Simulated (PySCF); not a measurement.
Gas-phase reaction: HCHO (formaldehyde) + CH3CHO (ethanal) → CO2 + C2H6

Method: PySCF energies plus ideal-gas RRHO corrections (1 bar). Table values come from the NASA 1993 polynomials. † marks an energy on the PBE0/def2-TZVP geometry and frequencies. All species are closed-shell singlets.

M06-2X/def2-TZVP† gives ΔH°(298 K) = -205.4 kJ.

Question: What does r2SCAN/def2-TZVP† give, and where does the table lie?

Answer: r2SCAN/def2-TZVP†: -221.4 kJ. Table: -202.6 kJ.
